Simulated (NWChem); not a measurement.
|  | SMILES | formula | geometry optimised at |
|---|---|---|---|
| A | C[O][Be][SiH3] | CH6BeOSi | PBE0/def2-SVP |
| B | [F][Ge]([OH])([OH])[NH2] | GeNH4O2F | PBE0/def2-SVP |
| C | [BeH][SeH] | BeH2Se | B3LYP/6-31G* (spherical d) |
| D | [S]=[Cr](=[NH])([Cl])[F] | CrNHSClF | B3LYP/6-31G* (spherical d) |

Q: Rank by dipole moment, lowest first, as NWChem gives it at TPSS/STO-3G. Flexible species stand in one conformer each, which need not be the lowest.

A: B (0.27 D), C (1.19 D), D (2.56 D), A (2.99 D)
